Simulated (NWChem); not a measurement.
```tsv
	SMILES	formula	geometry optimised at
A	Cl[C]Cl	CCl2, singlet	PBE-D3(BJ)/def2-SVP
B	N1=CO[Si@@H]1C	C2H5NOSi	PBE0/def2-SVP
C	C(=C=C)(Cl)C	C4H5Cl	B3LYP/6-31G* (spherical d)
D	Cl/C=C(\[SiH2]F)F	C2H3ClF2Si	PBE0/def2-SVP
```

Question: Rank by solvation free energy in water, lowest first, as NWChem gives it at PBE0/def2-SVP with SMD on gas-phase geometries. Flexible species stand in one conformer each, which need not be the lowest.

Answer: B (-5.1 kcal/mol), C (0.4 kcal/mol), D (1.4 kcal/mol), A (2.2 kcal/mol)
